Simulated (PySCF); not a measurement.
Gas-phase reaction: 2 SiHF2 + H → SiH2F + SiHF3

Method: PySCF energies (xtb for GFN2) plus ideal-gas RRHO corrections (1 bar). † marks an energy on the PBE0/def2-TZVP geometry and frequencies; other levels use their own. CCSD(T) freezes the core. Open shells (unrestricted): SiHF2 (multiplicity 2), H (multiplicity 2), SiH2F (multiplicity 2); the rest are closed-shell singlets. GFN2 has no spin-polarisation term. SiHF2, SiH2F: computed as isolated molecules; such fragments, hydroxides, amides, oligomers or adducts are transient or little studied in the gas. CCSD(T) isn't extrapolated to the basis-set limit.

ωB97X-V/def2-TZVP† gives ΔH°(298 K) = -418 kJ.

Q: What do GFN2-xTB, BLYP/def2-TZVP†, CCSD(T)/def2-SVP† give?

A: GFN2-xTB: -488 kJ; BLYP/def2-TZVP†: -393 kJ; CCSD(T)/def2-SVP†: -414 kJ. For scale, ΔH°(298 K) is -418 kJ at this level, -422 kJ at ωB97M-V/def2-TZVP†, and runs from -488 to -342 kJ over the 20 levels computed.
